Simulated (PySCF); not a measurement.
Gas-phase reaction: NbCl5 + O → NbOCl3 + 2 Cl

Method: PySCF energies plus ideal-gas RRHO corrections (1 bar). † marks an energy on the PBE0/def2-TZVP geometry and frequencies. Open shells (unrestricted): O (multiplicity 3, electronic degeneracy 9), Cl (multiplicity 2, electronic degeneracy 6); the rest are closed-shell singlets. Spin-orbit splitting is ignored; it lowers the true energy and changes the entropy of O, Cl. Nb: scalar-relativistic def2 core potential, no spin-orbit coupling. The harmonic model lacks anharmonicity and excited electronic states, which grow with temperature; levels with a mode under 35 cm⁻¹ are left out. Soft modes under 120 cm⁻¹ make the harmonic entropy rough for NbCl5, NbOCl3.

ΔH° and ΔS° at 298 K: PBE/def2-TZVP† -52 kJ, 129 J/K; PBE0/def2-QZVP† -34 kJ, 129 J/K; PBE0/def2-SVP† -28 kJ, 129 J/K; ωB97M-V/def2-TZVP† -42 kJ, 129 J/K; ωB97X-V/def2-TZVP† -57 kJ, 129 J/K.

Task: With the heat capacities included, give log10 K (1 bar) at 600, 1400, 1600, 2000, 2500 K from PBE/def2-TZVP†, PBE0/def2-QZVP†, PBE0/def2-SVP†, ωB97M-V/def2-TZVP†, ωB97X-V/def2-TZVP†.

Result: 
| T (K) | PBE/def2-TZVP† | PBE0/def2-QZVP† | PBE0/def2-SVP† | ωB97M-V/def2-TZVP† | ωB97X-V/def2-TZVP† |
|---|---|---|---|---|---|
| 600 | 11.1 | 9.6 | 9.1 | 10.3 | 11.6 |
| 1400 | 8.4 | 7.7 | 7.5 | 8.0 | 8.6 |
| 1600 | 8.1 | 7.5 | 7.3 | 7.8 | 8.3 |
| 2000 | 7.7 | 7.3 | 7.1 | 7.5 | 7.9 |
| 2500 | 7.4 | 7.0 | 6.9 | 7.2 | 7.5 |
